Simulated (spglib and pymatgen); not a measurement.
## GdMgIn in P-62m

Space group P-62m (No. 189); a = b = 7.559 Å, c = 4.703 Å, α = β = 90.00°, γ = 120.00°

```json
[
 {"atom": "Gd", "site": "3f", "symmetry": "m2m", "x": "0.0000", "y": "0.4347", "z": "0.0000"},
 {"atom": "Mg", "site": "3g", "symmetry": "m2m", "x": "0.2413", "y": "0.2413", "z": "0.5000"},
 {"atom": "In", "site": "2d", "symmetry": "-6..", "x": "0.3333", "y": "0.6667", "z": "0.5000"},
 {"atom": "In", "site": "1a", "symmetry": "-62m", "x": "0.0000", "y": "0.0000", "z": "0.0000"}
]
```

Task: Describe the stacking of atomic layers parallel to (100) and the surface mesh of an ideal cut.

Result: Surface mesh 4.703 Å × 7.559 Å, angle 90.0°, area 35.55 Å². The stacking repeats (up to a lateral shift) every 6.546 Å. Layers (atoms within 0.1 Å grouped), per mesh:

| layer | height (Å) | atoms | gap to next (Å) |
|---|---|---|---|
| 1 | 0.00 | Mg | 0.60 |
| 2 | 0.60 | In | 0.66 |
| 3 | 1.27 | Gd | 0.86 |
| 4 | 2.12 | Gd | 0.66 |
| 5 | 2.78 | In | 0.60 |
| 6 | 3.39 | Mg | 1.58 |
| 7 | 4.97 | Mg Gd In | 1.58 |

Structure: Materials Project mp-1101056, relaxed with DFT. Analysis: spglib and pymatgen, 0.01 Å.
